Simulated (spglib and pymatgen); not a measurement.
An unreduced description of a crystal follows.

```cif
data_Al8Nd2Pr2
_chemical_formula_sum 'Al8 Nd2 Pr2'
_space_group_name_H-M_alt 'P 1'
_space_group_IT_number 1
_cell_length_a 5.68511
_cell_length_b 9.84691
_cell_length_c 8.03997
_cell_angle_alpha 65.905
_cell_angle_beta 45.000
_cell_angle_gamma 90.000
loop_
_space_group_symop_operation_xyz
  'x, y, z'
loop_
_atom_site_label
_atom_site_type_symbol
_atom_site_fract_x
_atom_site_fract_y
_atom_site_fract_z
_atom_site_occupancy
Al1 Al 0.22659 0.62952 0.38468 1
Al2 Al 0.72635 0.62952 0.38468 1
Al3 Al 0.47623 0.37940 0.88492 1
Al4 Al 0.47647 0.87940 0.38468 1
Al5 Al 0.97623 0.87940 0.88492 1
Al6 Al 0.22635 0.12952 0.38468 1
Al7 Al 0.97647 0.37940 0.38468 1
Al8 Al 0.72659 0.12952 0.38468 1
Nd1 Nd 0.35141 0.00446 0.00974 1
Nd2 Nd 0.85141 0.50446 0.00974 1
Pr1 Pr 0.10141 0.25446 0.75974 1
Pr2 Pr 0.60141 0.75446 0.75974 1
```

Find the space group, the conventional cell and the occupied Wyckoff positions.

Cubic, point group -43m, Pearson symbol cF24; the primitive cell holds 6 atoms. Sites, in one of the equivalent choices of origin:

Space group F-43m (No. 216); a = b = c = 8.040 Å, α = β = γ = 90.00°

| atom | site | symmetry | x | y | z |
|---|---|---|---|---|---|
| Pr | 4a | -43m | 0.0000 | 0.0000 | 0.0000 |
| Nd | 4d | -43m | 0.7500 | 0.7500 | 0.7500 |
| Al | 16e | .3m | 0.3751 | 0.3751 | 0.3751 |

Structure: Materials Project mp-1219707, relaxed with DFT. Analysis: spglib and pymatgen, 0.01 Å.
